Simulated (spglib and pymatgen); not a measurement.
Space group P2₁/c (No. 14); a = 7.148 Å, b = 10.488 Å, c = 8.434 Å, α = 90.00°, β = 107.39°, γ = 90.00°

| atom | site | symmetry | x | y | z |
|---|---|---|---|---|---|
| K | 4e | 1 | 0.5018 | 0.2202 | 0.1245 |
| K | 2a | -1 | 0.0000 | 0.0000 | 0.0000 |
| Co | 2c | -1 | 0.0000 | 0.0000 | 0.5000 |
| C | 4e | 1 | 0.1193 | 0.6609 | 0.0259 |
| C | 4e | 1 | 0.1762 | 0.0565 | 0.3880 |
| C | 4e | 1 | 0.1794 | 0.4504 | 0.2028 |
| N | 4e | 1 | 0.2842 | 0.0916 | 0.3158 |
| N | 4e | 1 | 0.1991 | 0.7603 | 0.0452 |
| N | 4e | 1 | 0.2905 | 0.4215 | 0.3314 |

Task: Decompose the zone-centre vibrations into irreducible representations and say which are IR or Raman active.

Result: Point group 2/m, 32 atoms in the primitive cell, 96 modes. Γ = 21Ag + 21Bg + 27Au + 27Bu. Acoustic: Au + 2Bu. IR active: 26Au + 25Bu. Raman active: 21Ag + 21Bg. Silent: none. (Labels as in phonopy's character tables, standard setting.)

Coordinates from mp-6219 of the Materials Project (computed, not measured). Analysis: spglib and pymatgen, 0.01 Å.
